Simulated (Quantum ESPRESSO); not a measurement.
# V3Fe5: parallel and opposed starts

Does V3Fe5 prefer parallel or opposed moments, or none?

Program: Quantum ESPRESSO 7.5. Level of theory: PBE; plane waves with GBRV 1.5 PBE potentials, no spin-orbit coupling. Results are calculated unless marked as measured.

## 1. Set-up

Symmetry: Pmm2, No. 25, orthorhombic system. The conventional cell has a = 2.928 Å, b = 5.855 Å, c = 5.855 Å, α = 90.00°, β = 90.00°, γ = 90.00°. Nearest to Fe lie 2 V at 2.54 Å and 6 Fe at 2.54 Å. Nearest to V lie 4 Fe at 2.54 Å and 4 V at 2.54 Å. Nearest to V lie 2 V at 2.54 Å and 6 Fe at 2.54 Å. Nearest to Fe lie 4 V at 2.54 Å and 4 Fe at 2.54 Å. Nearest to Fe lie 4 V at 2.54 Å and 4 Fe at 2.54 Å. Farther neighbours are not listed.

The cell was typed by rule, not taken from a database of measured structures.

## 2. Run 1 (ferro ++++++++)

The signs are those of the starting moments on the seeded atoms, the atoms that are given a moment.

File pw.in:

```
&CONTROL
  calculation = 'scf'
  prefix = 'pwscf'
  outdir = './tmp'
  pseudo_dir = './pseudo'
  disk_io = 'nowf'
/
&SYSTEM
  ibrav = 0
  celldm(1) = 8
  nat = 8
  ntyp = 2
  ecutwfc = 40
  ecutrho = 280
  nbnd = 82
  occupations = 'smearing'
  smearing = 'fd'
  degauss = 0.00367493
  nspin = 2
  starting_magnetization(1) = 0.1562
  starting_magnetization(2) = 0.0769
/
&ELECTRONS
  conv_thr = 1.6d-08
  electron_maxstep = 150
  mixing_beta = 0.3
/
ATOMIC_SPECIES
Fe     55.8450 fe_pbe_v1.5.uspp.F.UPF
V      50.9415 v_pbe_v1.4.uspp.F.UPF
CELL_PARAMETERS alat
   1.3830433074605    0.0000000000000    0.0000000000000
   0.0000000000000    1.3830433074605    0.0000000000000
   0.0000000000000    0.0000000000000    0.6915216537302
ATOMIC_POSITIONS crystal
Fe      0.0000000000    0.0000000000    0.0000000000
V       0.2500000000    0.2500000000    0.5000000000
V       0.0000000000    0.5000000000    0.0000000000
Fe      0.2500000000    0.7500000000    0.5000000000
Fe      0.5000000000    0.0000000000    0.0000000000
Fe      0.7500000000    0.2500000000    0.5000000000
V       0.5000000000    0.5000000000    0.0000000000
Fe      0.7500000000    0.7500000000    0.5000000000
K_POINTS automatic
6 6 11 0 0 0
```

Launch:

```sh
$ OMP_NUM_THREADS=1 mpirun -n 4 pw.x -nk 4 -in pw.in > pw.out
```

The program printed:

```text
Program PWSCF v.7.5 starts

     Message from routine setup:
     using ibrav=0 with symmetry is DISCOURAGED, use correct ibrav instead

     K-points division:     npool     =       4
     Subspace diagonalization in iterative solution of the eigenvalue problem:

     G-vector sticks info
     --------------------
     sticks:   dense  smooth     PW     G-vecs:    dense   smooth      PW
     Sum        2733    1565    481                53545    23067    3885

     Using Slab Decomposition

     bravais-lattice index     =            0
     lattice parameter (alat)  =       8.0000  a.u.
     unit-cell volume          =     677.2473 (a.u.)^3
     number of atoms/cell      =            8
     number of atomic types    =            2
     number of electrons       =       119.00
     number of Kohn-Sham states=           82
     kinetic-energy cutoff     =      40.0000  Ry
     charge density cutoff     =     280.0000  Ry
     scf convergence threshold =      1.6E-08
     mixing beta               =       0.3000
     number of iterations used =            8  plain     mixing
     Exchange-correlation=  SLA  PW   PBX  PBC
                           (   1   4   3   4   0   0   0)

     celldm(1)=   8.000000  celldm(2)=   0.000000  celldm(3)=   0.000000
     celldm(4)=   0.000000  celldm(5)=   0.000000  celldm(6)=   0.000000

     crystal axes: (cart. coord. in units of alat)
               a(1) = (   1.383043   0.000000   0.000000 )
               a(2) = (   0.000000   1.383043   0.000000 )
               a(3) = (   0.000000   0.000000   0.691522 )

     reciprocal axes: (cart. coord. in units 2 pi/alat)
               b(1) = (  0.723043  0.000000  0.000000 )
               b(2) = (  0.000000  0.723043  0.000000 )
               b(3) = (  0.000000  0.000000  1.446086 )

     PseudoPot. # 1 for Fe read from file:
     fe_pbe_v1.5.uspp.F.UPF
     Pseudo is Ultrasoft + core correction, Zval = 16.0
     Generated by new atomic code, or converted to UPF format
     Using radial grid of  861 points,  6 beta functions with:
                l(1) =   0
                l(2) =   0
                l(3) =   1
                l(4) =   1
                l(5) =   2
                l(6) =   2
     Q(r) pseudized with  8 coefficients,  rinner =    1.000   1.000   1.000
                                                       1.000   1.000

     PseudoPot. # 2 for V  read from file:
     v_pbe_v1.4.uspp.F.UPF
     Pseudo is Ultrasoft + core correction, Zval = 13.0
     Generated by new atomic code, or converted to UPF format
     Using radial grid of  853 points,  6 beta functions with:
                l(1) =   0
                l(2) =   0
                l(3) =   1
                l(4) =   1
                l(5) =   2
                l(6) =   2
     Q(r) pseudized with  8 coefficients,  rinner =    1.100   1.100   1.100
                                                       1.100   1.100

     atomic species   valence    mass     pseudopotential
     Fe               16.00    55.84500     Fe( 1.00)
     V                13.00    50.94150     V ( 1.00)

     Starting magnetic structure
     atomic species   magnetization
     Fe              0.156
     V               0.077

      4 Sym. Ops. (no inversion) found ( 2 have fractional translation)

   Cartesian axes

     site n.     atom                  positions (alat units)
         1        Fe     tau(   1) = (   0.0000000   0.0000000   0.0000000  )
         2        V      tau(   2) = (   0.3457608   0.3457608   0.3457608  )
         3        V      tau(   3) = (   0.0000000   0.6915217   0.0000000  )
         4        Fe     tau(   4) = (   0.3457608   1.0372825   0.3457608  )
         5        Fe     tau(   5) = (   0.6915217   0.0000000   0.0000000  )
         6        Fe     tau(   6) = (   1.0372825   0.3457608   0.3457608  )
         7        V      tau(   7) = (   0.6915217   0.6915217   0.0000000  )
         8        Fe     tau(   8) = (   1.0372825   1.0372825   0.3457608  )

     number of k points=    96  Fermi-Dirac smearing, width (Ry)=  0.0037
                       cart. coord. in units 2pi/alat
        k(    1) = (   0.0000000   0.0000000   0.0000000), wk =   0.0025253
        k(    2) = (   0.0000000   0.0000000   0.1314624), wk =   0.0050505
        k(    3) = (   0.0000000   0.0000000   0.2629248), wk =   0.0050505
        k(    4) = (   0.0000000   0.0000000   0.3943872), wk =   0.0050505
        k(    5) = (   0.0000000   0.0000000   0.5258496), wk =   0.0050505
        [... 91 further k-points ...]

     Dense  grid:    53545 G-vectors     FFT dimensions: (  60,  60,  30)

     Smooth grid:    23067 G-vectors     FFT dimensions: (  48,  45,  24)

     Check: negative core charge=   -0.000047
     Generating pointlists ...
     new r_m :   0.2470 (alat units)  1.9763 (a.u.) for type    1
     new r_m :   0.2470 (alat units)  1.9763 (a.u.) for type    2

     Initial potential from superposition of free atoms

     starting charge     113.9963, renormalised to     119.0000

     negative rho (up, down):  2.312E-03 1.984E-03
     Starting wfcs are   95 randomized atomic wfcs

     Self-consistent Calculation

     iteration #  1     ecut=    40.00 Ry     beta= 0.30
     Davidson diagonalization with overlap
     ethr =  1.00E-02,  avg # of iterations =  2.0

     negative rho (up, down):  3.027E-03 2.785E-03

     total energy              =   -1676.50447392 Ry
     estimated scf accuracy    <      29.31607201 Ry

     total magnetization       =     6.29 Bohr mag/cell
     absolute magnetization    =     6.82 Bohr mag/cell

     iteration #  2     ecut=    40.00 Ry     beta= 0.30
     Davidson diagonalization with overlap
     ethr =  1.00E-02,  avg # of iterations =  3.1

     negative rho (up, down):  2.318E-03 2.119E-03

     total energy              =   -1676.80683709 Ry
     estimated scf accuracy    <     242.03174842 Ry

     total magnetization       =     4.43 Bohr mag/cell
     absolute magnetization    =     4.73 Bohr mag/cell

     iteration #  3     ecut=    40.00 Ry     beta= 0.30
     Davidson diagonalization with overlap
     ethr =  1.00E-02,  avg # of iterations =  3.3

     negative rho (up, down):  2.366E-03 2.205E-03

     total energy              =   -1686.57307438 Ry
     estimated scf accuracy    <       5.17011334 Ry

     total magnetization       =     8.63 Bohr mag/cell
     absolute magnetization    =     9.20 Bohr mag/cell

     [... further iterations left out ...]

     iteration # 28     ecut=    40.00 Ry     beta= 0.30
     Davidson diagonalization with overlap
     ethr =  2.44E-10,  avg # of iterations =  1.5

     negative rho (up, down):  3.089E-03 1.980E-03

     total energy              =   -1687.00156768 Ry
     estimated scf accuracy    <       0.00000008 Ry

     total magnetization       =     8.51 Bohr mag/cell
     absolute magnetization    =    13.51 Bohr mag/cell

     iteration # 29     ecut=    40.00 Ry     beta= 0.30
     Davidson diagonalization with overlap
     ethr =  6.99E-11,  avg # of iterations =  2.0

     negative rho (up, down):  3.089E-03 1.980E-03

     total energy              =   -1687.00156769 Ry
     estimated scf accuracy    <       0.00000017 Ry

     total magnetization       =     8.51 Bohr mag/cell
     absolute magnetization    =    13.51 Bohr mag/cell

     iteration # 30     ecut=    40.00 Ry     beta= 0.30
     Davidson diagonalization with overlap
     ethr =  6.99E-11,  avg # of iterations =  1.1

     negative rho (up, down):  3.089E-03 1.980E-03

     total energy              =   -1687.00156771 Ry
     estimated scf accuracy    <       0.00000008 Ry

     total magnetization       =     8.51 Bohr mag/cell
     absolute magnetization    =    13.51 Bohr mag/cell

     iteration # 31     ecut=    40.00 Ry     beta= 0.30
     Davidson diagonalization with overlap
     ethr =  6.40E-11,  avg # of iterations =  2.0

     negative rho (up, down):  3.089E-03 1.980E-03

     Magnetic moment per site  (integrated on atomic sphere of radius R)
     atom   1 (R=0.247)  charge= 14.5034  magn=  2.3942
     atom   2 (R=0.247)  charge= 11.1536  magn= -0.4152
     atom   3 (R=0.247)  charge= 11.1170  magn= -0.6724
     atom   4 (R=0.247)  charge= 14.5460  magn=  2.0869
     atom   5 (R=0.247)  charge= 14.5034  magn=  2.3942
     atom   6 (R=0.247)  charge= 14.5490  magn=  1.9627
     atom   7 (R=0.247)  charge= 11.1170  magn= -0.6724
     atom   8 (R=0.247)  charge= 14.5393  magn=  2.1169

     End of self-consistent calculation

     Number of k-points >= 100: set verbosity='high' to print the bands.

     the Fermi energy is    17.0780 ev

!    total energy              =   -1687.00156776 Ry
     estimated scf accuracy    <          9.8E-09 Ry
     smearing contrib. (-TS)   =      -0.00410956 Ry
     internal energy E=F+TS    =   -1686.99745820 Ry

     The total energy is F=E-TS. E is the sum of the following terms:
     one-electron contribution =    -755.55225731 Ry
     hartree contribution      =     440.67333529 Ry
     xc contribution           =    -204.77024227 Ry
     ewald contribution        =   -1167.34829392 Ry

     total magnetization       =     8.51 Bohr mag/cell
     absolute magnetization    =    13.51 Bohr mag/cell

     convergence has been achieved in  31 iterations

=------------------------------------------------------------------------------=
   JOB DONE.
=------------------------------------------------------------------------------=
```

Wall time 4.1 min (4 MPI ranks of AMD EPYC 9B45 (Zen 5), shared host); peak memory 1.2 GiB.

Spin moment in the atom's sphere by atom:

| atom | spin moment in the atom's sphere (μB) |
| --- | --- |
| Fe1 | 2.39 |
| V2 | -0.42 |
| V3 | -0.67 |
| Fe4 | 2.09 |
| Fe5 | 2.39 |
| Fe6 | 1.96 |
| V7 | -0.67 |
| Fe8 | 2.12 |

This step gave:

* smearing term TS: 0.05591 eV
* magnetization: 8.513 μB
* absolute magnetization: 13.51 μB
* final state: ferrimagnetic

The typed signs were not kept.

Spin density in the ab plane at fractional z = 0.000, with atoms of Fe and V within 0.2 Å of it.

Values in e/Å³, 16 rows by 16 columns, each cell a mean:
```
 3.5  1.2  0.2  0.0  0.0  0.1  0.5  2.3  3.4  1.1  0.2  0.0  0.0  0.1  0.4  2.1
 0.7  0.2  0.0  0.0  0.0  0.0  0.1  0.5  0.7  0.2  0.0  0.0  0.0  0.0  0.1  0.4
 0.1  0.0  0.0  0.0  0.0  0.0  0.0  0.1  0.1  0.0  0.0  0.0  0.0  0.0  0.0  0.1
 0.0  0.0  0.0  0.0  0.0  0.0  0.0  0.0  0.0  0.0  0.0  0.0  0.0  0.0  0.0  0.0
 0.0  0.0  0.0  0.0  0.0  0.0  0.0  0.0  0.0  0.0  0.0  0.0  0.0  0.0  0.0  0.0
-0.1 -0.1  0.0  0.0  0.0  0.0 -0.1 -0.1 -0.1 -0.1  0.0  0.0  0.0  0.0  0.0 -0.1
-0.3 -0.2 -0.1  0.0  0.0  0.0 -0.1 -0.3 -0.3 -0.2 -0.1  0.0  0.0  0.0 -0.1 -0.2
-0.6 -0.4 -0.1  0.0  0.0  0.0 -0.2 -0.6 -0.5 -0.2 -0.1  0.0  0.0 -0.1 -0.1 -0.4
-0.5 -0.2  0.0  0.0  0.0  0.0 -0.1 -0.4 -0.5 -0.3 -0.1  0.0  0.0 -0.1 -0.2 -0.5
-0.1 -0.1  0.0  0.0  0.0  0.0  0.0 -0.1 -0.1 -0.1 -0.1  0.0  0.0  0.0 -0.1 -0.1
 0.0  0.0  0.0  0.0  0.0  0.0  0.0  0.0  0.0  0.0  0.0  0.0  0.0  0.0  0.0  0.0
 0.0  0.0  0.0  0.0  0.0  0.0  0.0  0.0  0.0  0.0  0.0  0.0  0.0  0.0  0.0  0.0
 0.0  0.0  0.0  0.0  0.0  0.0  0.0  0.0  0.0  0.0  0.0  0.0  0.0  0.0  0.0  0.0
 0.3  0.1  0.0  0.0  0.0  0.0  0.0  0.2  0.3  0.1  0.0  0.0  0.0  0.0  0.0  0.2
 1.8  0.6  0.1  0.0  0.0  0.0  0.2  1.1  1.9  0.6  0.1  0.0  0.0  0.0  0.3  1.2
 4.8  1.9  0.3  0.0  0.0  0.1  0.7  3.4  4.9  2.0  0.3  0.0  0.0  0.1  0.7  3.6
```
Columns run along a (5.9 Å), rows up along b (5.9 Å). Atoms in or near the plane, at fractional coordinates: Fe at (0.00, 0.00), V at (0.00, 0.50), Fe at (0.50, 0.00), V at (0.50, 0.50).

Valence density in the ab plane at fractional z = 0.000, with atoms of Fe and V within 0.2 Å of it. It is the smooth field of the valence electrons, not physical close to the nuclei.

Ten steps, logarithmic in the rise over the least value, from '0' (0 e/Å³) to '9' (22 e/Å³), each cell a mean:
```
9720015997200158
5310002553100025
1000000110000001
0000000000000000
0000000000000000
3200001232000012
7520003675200036
7730015877300158
8630014886200148
5310002453100024
1000000110000001
0000000000000000
0000000000000000
3200001332000012
8620013786200037
9830015998300159
```
Columns run along a (5.9 Å), rows up along b (5.9 Å). Atoms in or near the plane, at fractional coordinates: Fe at (0.00, 0.00), V at (0.00, 0.50), Fe at (0.50, 0.00), V at (0.50, 0.50).

(Continued in part 2 of 2.)

[Logs and program files are shortened in this print: banners, set-up blocks, solver, clock and traceback lines can be left out without a mark of their own.]

[Logs are printed without paths, hosts, clocks, repeated set-up lines and the standing remarks that a program may print on its own settings, such as how far it seeks lower states.]

[Hosts, paths, dates, database ids (printed as entryN), source tags and the programs' standing remarks are cut or masked in the printed files.]

[Where a cell is said to come from a database of computed structures, the database is the Materials Project.]
